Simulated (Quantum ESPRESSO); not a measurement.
Input and output of a self-consistent single point for a (001) slab of Mg5(HO3)2 (cut from a parent of space group no. 164; 13 atoms in the cell) (Quantum ESPRESSO).

Method: PBEsol, GBRV 1.5 ultrasoft (PBESOL) pseudopotentials (plane waves; Quantum ESPRESSO).

```
CELL_PARAMETERS angstrom
      3.00673     0.00000     0.00000
     -1.50337     2.60391     0.00000
      0.00000     0.00000    23.32710
ATOMIC_POSITIONS crystal
  Mg 0.66667 0.33333 0.73350
  Mg 0.33333 0.66667 0.52546
  Mg 0.33333 0.66667 0.21434
  Mg 0.66667 0.33333 0.42138
  Mg 0.00000 0.00000 0.31786
  H  0.33333 0.66667 0.64674
  H  0.66667 0.33333 0.61221
  O  0.33333 0.66667 0.36965
  O  0.66667 0.33333 0.26607
  O  0.00000 0.00000 0.47330
  O  0.00000 0.00000 0.78566
  O  0.66667 0.33333 0.57106
  O  0.33333 0.66667 0.68789
```

Reference input (self-consistent single point, DFT, PBEsol, plane waves, GBRV 1.5 ultrasoft (PBESOL) pseudopotentials): ecutwfc = 40 Ry; ecutrho = 200 Ry; occupations = smearing; smearing = fd; degauss = 0.0036749 Ry; mixing_mode = local-TF; potentials = {Mg: mg_pbesol_v1.4.uspp.F.UPF, H: h_pbesol_v1.4.uspp.F.UPF, O: o_pbesol_v1.2.uspp.F.UPF}; K_POINTS = automatic 10 10 1 0 0 0; conv_thr = 1e-09 Ry; mixing_beta = 0.3. This run's input differs from it in these lines:

```diff
@@ -14,4 +14,4 @@
  ntyp = 3
- ecutwfc = 40
- ecutrho = 200
+ ecutwfc = 52
+ ecutrho = 260
  occupations = 'smearing'
```

Output (repeated stretches shortened):

```
     Self-consistent Calculation

     iteration #  1     ecut=    52.00 Ry     beta= 0.30

     negative rho (up, down):  4.137E-03 0.000E+00

     total energy              =    -822.19887406 Ry
     estimated scf accuracy    <      51.15922833 Ry

     iteration #  2     ecut=    52.00 Ry     beta= 0.30

     negative rho (up, down):  8.386E-03 0.000E+00

     total energy              =    -822.23996416 Ry
     estimated scf accuracy    <      15.79698409 Ry

     iteration #  3     ecut=    52.00 Ry     beta= 0.30

     negative rho (up, down):  1.486E-02 0.000E+00

     total energy              =    -822.32472526 Ry
     estimated scf accuracy    <       7.33867946 Ry

   [... 32 blocks of this kind left out ...]

     iteration # 36     ecut=    52.00 Ry     beta= 0.30

     negative rho (up, down):  1.204E-04 0.000E+00

     total energy              =    -822.21254602 Ry
     estimated scf accuracy    <          1.8E-09 Ry

     iteration # 37     ecut=    52.00 Ry     beta= 0.30

     negative rho (up, down):  1.196E-04 0.000E+00
     End of self-consistent calculation

     the Fermi energy is     2.7902 ev

!    total energy              =    -822.21254602 Ry
     estimated scf accuracy    <          2.1E-10 Ry
     smearing contrib. (-TS)   =      -0.00341137 Ry
     internal energy E=F+TS    =    -822.20913465 Ry

     convergence has been achieved in  37 iterations

     negative rho (up, down):  1.196E-04 0.000E+00

     Forces acting on atoms (cartesian axes, Ry/au):

     atom    1 type  1   force =     0.00000000    0.00000000    0.05310896
     atom    2 type  1   force =     0.00000000    0.00000000    0.02481307
     atom    3 type  1   force =     0.00000000   -0.00000000   -0.01239073
     atom    4 type  1   force =     0.00000000   -0.00000000    0.02449257
     atom    5 type  1   force =     0.00000000    0.00000000    0.02594879
   [... lines left out ...]
     Total force =     0.121934     Total SCF correction =     0.000041
   [... lines left out ...]

     negative rho (up, down):  1.196E-04 0.000E+00
          total   stress  (Ry/bohr**3)                   (kbar)     P=       13.27
   0.00006674  -0.00000000   0.00000000            9.82       -0.00        0.00
  -0.00000000   0.00006674  -0.00000000           -0.00        9.82       -0.00
   0.00000000  -0.00000000   0.00013710            0.00       -0.00       20.17

   JOB DONE.
```

The run converged in 37 iterations. Against the reference run the free energy drops by 4.1 meV/atom and the largest force hardly changes (1.533 to 1.530 eV/Å).

The starting cell comes from a database of computed structures (which also holds hypothetical and non-ambient phases and stackings), without a prior relaxation at this level. The slab is cut from that crystal, and its faces are unrelaxed. Spin polarisation is off, though cut faces can carry moments; the slab shows no gap. The two faces of this cut differ, and no dipole correction was used. Forces in this geometry exceed 1 eV/Å.

Cost on one core of a shared machine: roughly 6 min.
